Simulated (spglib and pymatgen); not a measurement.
Simulated powder pattern, Fe Kα, λ = 1.93735 Å (kinematic, ideal powder, no thermal factors, no anomalous dispersion; the 14 strongest lines at most, above 1 %, up to 2θ = 90°):

| 2θ (°) | I/Imax (%) |
|---|---|
| 18.51 | 31 |
| 34.30 | 11 |
| 37.52 | 14 |
| 39.25 | 100 |
| 44.79 | 22 |
| 47.41 | 14 |
| 51.75 | 28 |
| 59.82 | 12 |
| 61.43 | 61 |
| 68.87 | 14 |
| 74.26 | 11 |
| 75.37 | 15 |
| 81.09 | 17 |
| 89.27 | 12 |

Question: To which candidate does the pattern belong?
(A) Cu2WS4, P-42m (No. 111), a = b = 5.4140 Å, c = 5.4839 Å, α = β = γ = 90.00°
(B) NaYS2, R-3m, hexagonal axes (No. 166), a = b = 3.9755 Å, c = 19.8026 Å, α = β = 90.00°, γ = 120.00°
(C) Na3PS4, P-42₁c (No. 114), a = b = 6.9237 Å, c = 7.0771 Å, α = β = γ = 90.00°
(D) Na(CuS)4, P-3m1 (No. 164), a = b = 3.7929 Å, c = 12.0467 Å, α = β = 90.00°, γ = 120.00°

Answer: D, Na(CuS)4, P-3m1 (No. 164), a = b = 3.7929 Å, c = 12.0467 Å, α = β = 90.00°, γ = 120.00°

Other candidates: NaYS2, DFT-relaxed, Materials Project mp-10226; Cu2WS4, DFT-relaxed, Materials Project mp-8976; Na3PS4, DFT-relaxed, Materials Project mp-28782.

Coordinates from mp-29069 of the Materials Project (computed, not measured). (spglib and pymatgen; tolerance 0.01 Å.)
